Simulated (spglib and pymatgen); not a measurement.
The cell below is in an arbitrary setting: basis, origin, orientation and order of atoms are not standard.

```
CELL_PARAMETERS angstrom
     -1.87147    -7.20009    -7.51035
     -2.74669    -2.93430    -3.94215
      3.11917    -5.23078    -8.64053
ATOMIC_POSITIONS crystal
  Dy 0.90962 0.40049 0.78556
  Fe 0.15962 0.90049 0.03556
  Fe 0.65962 0.90049 0.53556
  Si 0.28120 0.65733 0.41398
  Si 0.53804 0.14365 0.15714
```

**Question.** What is the symmetry of this crystal? Give space group, standard cell and sites.

**Answer.** Tetragonal, point group 4/mmm, Pearson symbol tI10; the primitive cell holds 5 atoms. Sites, in one of the equivalent choices of origin:

Space group I4/mmm (No. 139); a = 3.8770 Å, b = 3.8770 Å, c = 9.8345 Å, α = 90.00°, β = 90.00°, γ = 90.00°

```tsv
atom	site	symmetry	x	y	z
Dy	2a	4/mmm	0.0000	0.0000	0.0000
Fe	4d	-4m2	0.0000	0.5000	0.2500
Si	4e	4mm	0.0000	0.0000	0.3716
```

Coordinates from mp-4939 of the Materials Project (computed, not measured). (spglib and pymatgen; tolerance 0.01 Å.)
